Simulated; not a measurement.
A self-consistent single point of MoS2 (P3m1, 6 atoms in the cell) with the unnamed code.

Computed with PBE, PAW files (plane waves; the unnamed code).

```
MoS2
1.0
    1.57210    -2.72296     0.00000
    1.57210     2.72296     0.00000
    0.00000     0.00000    12.23850
Mo S
2 4
Cartesian
  1.57210   0.90765   3.10962
  1.57210  -0.90765   9.17887
  1.57210   0.90765  10.75764
  1.57210  -0.90765   4.63839
  1.57210  -0.90765   1.48086
  1.57210   0.90765   7.60011
```

Reference input (self-consistent single point, DFT, PBE, plane waves, PAW files): basis.ecutwfc = 420 eV; kpoints.mp_grid.grid = 9 9 2; hamiltonian.xc = pbe; hamiltonian.pseudopotentials = {kind: paw} (the program's default PAW files); scf.occupations.method = fermi_dirac; scf.occupations.width = 0.01 eV. This run's input differs from it in these lines:

Input for the unnamed code:
```diff
@@ -13,3 +13,3 @@
 basis:
-  ecutwfc: 420.0 eV
+  ecutwfc: 335.0 eV
 kpoints:
```

Log, with long lists cut:

```
SCF iter   1: F=—  HF=-13527.020557 eV  |F-HF|=—  |Δ(HF+E_count)|=         —  Δρ=6.07e-2  dr2=4.93e0  ethr=3.10e-3  ⟨swp⟩=8.8  Hψ=4032  notcnv=0
all-band conjugate gradients solve this SCF's bands
preconditioner: auto → Resta (q_TF=auto, 2.428 Å⁻¹)
SCF iter   2: F=—  HF=-13525.864895 eV  |F-HF|=—  |Δ(HF+E_count)|=    1.16e0  Δρ=3.15e-2  dr2=1.32e0  ethr=3.10e-3  ⟨swp⟩=2.3  Hψ=1419  notcnv=0  defer=34
   [... lines left out ...]
SCF iter   5: F=—  HF=-13525.492826 eV  |F-HF|=—  |Δ(HF+E_count)|=   1.35e-3  Δρ=6.04e-4  dr2=4.92e-4  ethr=7.57e-6  ⟨swp⟩=2.6  Hψ=1513  notcnv=0  defer=36
SCF iter   6: F=—  HF=-13525.492981 eV  |F-HF|=—  |Δ(HF+E_count)|=   1.55e-4  Δρ=9.29e-5  dr2=1.22e-5  ethr=9.46e-7  ⟨swp⟩=2.6  Hψ=1459  notcnv=0  defer=36
SCF iter   7: F=—  HF=-13525.492967 eV  |F-HF|=—  |Δ(HF+E_count)|=   1.38e-5  Δρ=2.59e-5  dr2=7.74e-7  ethr=2.34e-8  ⟨swp⟩=2.0  Hψ=1171  notcnv=0  defer=36
SCF iter   8: F=-13525.492970 eV  HF=-13525.492969 eV  |F-HF|=1.83e-8  |Δ(HF+E_count)|=   2.36e-6  Δρ=5.78e-6  dr2=4.35e-8  ethr=1.92e-10  ⟨swp⟩=12.8  Hψ=4050  notcnv=0
SCF 1 converged in 8 iterations: F = -13525.492970 eV  dr2 = 4.35e-8
Free energy (F): -13525.492970 eV
Internal energy: -13525.492970 eV  (E = F + TS)
E sigma→0 (E₀):  -13525.492970 eV
Fermi energy:    11.680308 eV
--- Forces (eV/Å), atoms counted from 1 ---
  atom   1  Mo    -0.00000000    -0.00000000    -1.49715509
  atom   2  Mo     0.00000000     0.00000000     0.01153355
  atom   3  S     -0.00000000     0.00000000    -0.18444700
  atom   4  S      0.00000000    -0.00000000     0.60032528
  atom   5  S      0.00000000    -0.00000000     0.88224925
  atom   6  S      0.00000000     0.00000000     0.18749115
--- Stress (GPa, compression-positive) ---
        4.012582       0.000000       0.000000
        0.000000       4.012582       0.000000
        0.000000       0.000000       1.943066
  P = ⅓ Tr σ = 3.3227 GPa (33.227 kbar)
  The stress holds the Pulay correction. Without it, at fixed plane waves, as pw.x and ABINIT print it: P = 2.8663 GPa
```

The run converged in 8 iterations. Against the reference run the free energy goes up by 4.8 meV/atom, the pressure hardly changes (3.28 to 3.32 GPa), the largest force hardly changes (1.496 to 1.497 eV/Å) and the gap on the mesh stays at 0.896 eV.

The starting cell has typed, rounded lattice constants, without a prior relaxation at this level. Its lattice was rescaled by up to half a per cent. One atom was moved a little off its site on purpose. Forces in this geometry exceed 1 eV/Å. The unnamed code's pressure includes its estimate of the finite-basis (Pulay) stress. The cutoff lies below the one recommended for these files.
